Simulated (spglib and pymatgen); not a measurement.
Space group Fm-3m (No. 225); a = b = c = 9.844 Å, α = β = γ = 90.00°

```csv
atom,site,symmetry,x,y,z
Ca,24e,4m.m,0.0000,0.0000,0.2407
Sn,8c,-43m,0.2500,0.2500,0.2500
N,4a,m-3m,0.0000,0.0000,0.0000
F,4b,m-3m,0.5000,0.5000,0.5000
```

**Question.** Decompose the zone-centre vibrations into irreducible representations and say which are IR or Raman active.

**Answer.** Point group m-3m, 10 atoms in the primitive cell, 30 modes. Γ = A1g + Eg + T1g + 2T2g + 5T1u + T2u. Acoustic: T1u. IR active: 4T1u. Raman active: A1g + Eg + 2T2g. Silent: T1g + T2u. (Labels as in phonopy's character tables, standard setting.)

Structure: Materials Project mp-989590, relaxed with DFT. (spglib and pymatgen; tolerance 0.01 Å.)
